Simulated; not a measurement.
# k-point convergence of GW for HfSi2N4 (monolayer)

Wanted: mesh convergence of the gap correction in HfSi2N4 (monolayer).

Program: an electronic-structure code. Level of theory: G0W0 on PBE, plane waves, PAW; PAW set soft_1. Results are calculated unless marked as measured.

Report form: the programs' logs are mostly left out.

### Step 1. The starting structure

The cell holds 7 atoms: 1 Hf, 4 N and 2 Si. Cell: a = 3.045 Å, b = 3.045 Å, c = 37.000 Å, α = 90.0°, β = 90.0°, γ = 120.0°. Vacuum lies along c.

Coordinates:

```xyz
7
Lattice="3.0454 0.0000 0.0000 -1.5227 2.6374 0.0000 0.0000 0.0000 37.0000" Properties=species:S:1:pos:R:3
Hf    0.0000    0.0000   18.5000
N     0.0000    1.7583   19.7253
N     1.5227    0.8791   17.2747
Si    0.0000    1.7583   21.4766
Si    1.5227    0.8791   15.5234
N     1.5227    0.8791   21.9541
N     0.0000    1.7583   15.0459
```

The structure was relaxed with PBE. The runs that relaxed it are not among those shown. Spin-orbit coupling is left out unless a step names it. The Coulomb interaction is cut off across the vacuum.

### Step 2. The 3×3×1 mesh

G0W0 replaces the xc potential by the self-energy, built once from these orbitals. Only a window of levels is corrected, while the sums run over the empty bands that the input names. This step takes PAW set soft_1 files.

File input.yaml:

```yaml
crystal:
  lattice:
    - [3.0453984534, 0.0, 0.0]
    - [-1.5226992267, 2.6373924253, 0.0]
    - [0.0, 0.0, 37.0]
  atoms:
    - { symbol: Hf, position: [0.0, 0.0, 0.5] }
    - { symbol: "N", position: [0.3333333333, 0.6666666667, 0.5331165169] }
    - { symbol: "N", position: [0.6666666667, 0.3333333333, 0.4668834831] }
    - { symbol: Si, position: [0.3333333333, 0.6666666667, 0.5804491787] }
    - { symbol: Si, position: [0.6666666667, 0.3333333333, 0.4195508213] }
    - { symbol: "N", position: [0.6666666667, 0.3333333333, 0.5933548692] }
    - { symbol: "N", position: [0.3333333333, 0.6666666667, 0.4066451308] }
  periodic: [true, true, false]
kpoints:
  mp_grid: { grid: [3, 3, 1] }
hamiltonian:
  xc: pbe
  pseudopotentials: { kind: paw, paw: { folder: soft_1 } }
scf:
  occupations: { method: fixed }
gw:
  n_empty_bands: 164
  ecut_chi: 39.0
  qp_bands: [v2, c2]
  qp_kpoints: band_edges
  screening: { model: contour_deformation }
```

The run is started by

```bash
dft run input.yaml --threads 4 --pin off --max-ram 17510MiB --backend cpu --events-out ev --progress --plain --runs-dir out
```

Wall time 6.7 s (4 threads of Arm Neoverse V2, shared host); peak memory 0.88 GiB; 24 s of CPU time.

This step gave:

| Quantity | Value |
| --- | --- |
| bands summed | 191 |
| plane waves in the screening matrix | 187 |
| q-points in the mesh | 9 |
| G0W0 gap on the mesh | 2.056 eV |
| k of the valence top | 0, 0, 0 |
| k of the conduction bottom | 0, 0.3333, 0 |
| starting gap on the mesh | 1.532 eV |
| Z at the valence top | 0.7456 |
| Z at the conduction bottom | 0.7719 |
| least direct G0W0 gap on the computed points | 2.841 eV |

The gap on the mesh goes from 1.53 eV to 2.06 eV, a correction of +0.52 eV. Between the two edge states, bare exchange in place of the xc potential would open the gap by 8.16 eV, and correlation takes back 7.63 eV.

### Step 3. The 6×6×1 mesh

A second mesh at equal bands and cutoff isolates the sampling error.

input.yaml: that of step 2 with these lines changed.

```diff
@@ -15,3 +15,3 @@
 kpoints:
-  mp_grid: { grid: [3, 3, 1] }
+  mp_grid: { grid: [6, 6, 1] }
 hamiltonian:
```

Elapsed: 27 s, on 4 threads; peak memory 1.1 GiB.

Numbers from this step:

```
bands summed                                 : 191
plane waves in the screening matrix          : 187
q-points in the mesh                         : 36
G0W0 gap on the mesh                         : 1.962 eV
k of the valence top                         : 0, 0, 0
k of the conduction bottom                   : 0, -0.5, 0
starting gap on the mesh                     : 1.099 eV
Z at the valence top                         : 0.7544
Z at the conduction bottom                   : 0.7836
least direct G0W0 gap on the computed points : 2.600 eV
```

Against the run with 3×3×1 mesh, 164 empty bands, screening to 39 eV, PAW set soft_1 files, the gap moves by −0.09 eV, while the start moved by −0.43 eV. A band edge is found at another k point on this mesh.

### Step 4. The 9×9×1 mesh

input.yaml: that of step 3 with these lines changed.

```diff
@@ -15,3 +15,3 @@
 kpoints:
-  mp_grid: { grid: [6, 6, 1] }
+  mp_grid: { grid: [9, 9, 1] }
 hamiltonian:
```

Wall time 93 s (4 threads); peak memory 1.2 GiB; 5.9 min of CPU time.

This step gave:

```
bands summed                                 : 191
plane waves in the screening matrix          : 187
G0W0 gap on the mesh                         : 2.119 eV
k of the valence top                         : 0, 0, 0
k of the conduction bottom                   : 0, 0.4444, 0
starting gap on the mesh                     : 1.163 eV
least direct G0W0 gap on the computed points : 2.769 eV
```

Against the run with 6×6×1 mesh, 164 empty bands, screening to 39 eV, PAW set soft_1 files, the gap moves by +0.16 eV, while the start moved by +0.06 eV. A band edge is found at another k point on this mesh.

### Step 5. The meshes together

Times are wall times on 4 threads of Arm Neoverse V2, shared host, good to a factor of about two.

```tsv
mesh	points	irreducible	start (eV)	G0W0 (eV)	shift (eV)	mean of 1 + 4πα/V (set by the cell height)	time
3×3×1	9	3	1.532	2.056	+0.525	2.95	6.7 s
6×6×1	36	7	1.099	1.962	+0.863	2.40	27 s
9×9×1	81	12	1.163	2.119	+0.956	2.23	93 s
```

### Step 6. What came out

* 3×3×1: 2.056 eV (shift +0.525)
* 6×6×1: 1.962 eV (shift +0.863)
* 9×9×1: 2.119 eV (shift +0.956)
* settings: PBE start, 164 empty bands, 39 eV

The shift is +0.52 eV on 3×3×1 and +0.96 eV on 9×9×1. On 9×9×1 the edges lie at Γ and (0.000, 0.444, 0.000), on 6×6×1 at Γ and (0.000, 0.500, 0.000), so these two shifts belong to different pairs of states. The mean of 1 + 4πα/V (set by the cell height) ranges from 2.23 to 2.95 and ends at 2.23; the coarsest mesh overstates it. The starting gap changes too, by 0.43 eV, since the meshes hold different points and converge the density differently. From 9 to 81 points the time grows 14-fold. Bands and cutoff are modest here, so the values stand off the basis limit. Mesh or cutoff lie under what a gap needs, so these runs test behaviour and cost; their gaps are not to be quoted. The mesh in the plane is coarse for a sheet; gap and any exciton binding can still move on denser ones. The many-body steps are scalar-relativistic: spin-orbit coupling is not in them.

[Paths, hosts, dates, memory and timing lines, banners, echoed tables and standing remarks are left out of the program output.]

[Logs are printed without paths, hosts, clocks, repeated set-up lines and the standing remarks that a program may print on its own settings, such as how far it seeks lower states.]

[Runs of the session that timed out or met a known fault of the program may be left out.]

[Cells called generated may have been cut or substituted from an entry of the Crystallography Open Database or the Materials Project.]

[Hosts, paths, dates, database ids (printed as entryN), source tags and the programs' standing remarks are cut or masked in the printed files.]
